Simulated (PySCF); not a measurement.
Gas-phase reaction: 2 BH₂ + 2 H + BCl₃ ⇌ 3 BH₂Cl

Method: PySCF energies plus ideal-gas RRHO corrections (1 bar). S°(298 K) at PBE0/def2-TZVP differs from the NASA 1993 table for BH₂ (+14 J/mol/K); whether the harmonic model or the table's entry is off was not settled. † marks an energy on the PBE0/def2-TZVP geometry and frequencies; other levels use their own. MP2 freezes the core. 6-31G* has spherical d functions here. Open shells (unrestricted): BH₂ (multiplicity 2), H (multiplicity 2); the rest are closed-shell singlets. B3LYP is the form with VWN-RPA correlation. BH₂Cl: computed as isolated molecules; such fragments, hydroxides, amides, oligomers or adducts are transient or little studied in the gas. MP2 isn't extrapolated to the basis-set limit; its ΔH°(298 K) is -851.2 kJ in def2-SVP and -879.0 kJ in def2-TZVPP. The harmonic model lacks anharmonicity and excited electronic states, which grow with temperature; levels with a mode under 35 cm⁻¹ are left out.

ΔH° and ΔS° at 298 K: B3LYP/6-31G* -931 kJ, -204 J/K; MP2/def2-SVP† -851 kJ, -204 J/K; MP2/def2-TZVPP† -879 kJ, -204 J/K; PBE0/def2-QZVP† -886 kJ, -204 J/K.

Problem. With the heat capacities included, give log10 K (1 bar) at 500, 600, 800, 1400, 1600 K from B3LYP/6-31G*, MP2/def2-SVP†, MP2/def2-TZVPP†, PBE0/def2-QZVP†.

Solution. 
| T (K) | B3LYP/6-31G* | MP2/def2-SVP† | MP2/def2-TZVPP† | PBE0/def2-QZVP† |
|---|---|---|---|---|
| 500 | 86.3 | 78.0 | 80.9 | 81.6 |
| 600 | 69.9 | 63.0 | 65.4 | 66.0 |
| 800 | 49.3 | 44.1 | 46.0 | 46.4 |
| 1400 | 22.7 | 19.8 | 20.8 | 21.1 |
| 1600 | 18.3 | 15.7 | 16.6 | 16.8 |
